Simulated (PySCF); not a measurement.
Gas-phase reaction: 2 SnCl2 + H2 = 2 SnHCl + 2 Cl

Computed with PySCF and rigid-rotor harmonic-oscillator thermochemistry at 1 bar. † marks an energy on the PBE0/def2-TZVP geometry and frequencies; other levels use their own. MP2 freezes the core. Open shells (unrestricted): Cl (multiplicity 2); the rest are closed-shell singlets. Spin-orbit splitting is ignored; it lowers the true energy and changes the entropy of Cl. Sn: scalar-relativistic def2 core potential, no spin-orbit coupling. SnHCl: computed as isolated molecules; such fragments, hydroxides, amides, oligomers or adducts are transient or little studied in the gas. MP2 isn't extrapolated to the basis-set limit.

MP2/def2-TZVPP† gives ΔH°(298 K) = 728 kJ.

Problem. What do ωB97X-V/def2-TZVP†, MP2/def2-SVP†, PBE0/def2-TZVP give?

Solution. ωB97X-V/def2-TZVP†: 699 kJ; MP2/def2-SVP†: 659 kJ; PBE0/def2-TZVP: 702 kJ. For scale, ΔH°(298 K) is 728 kJ at this level, 707 kJ at ωB97M-V/def2-TZVP†, and runs from 528 to 797 kJ over the 18 levels computed.
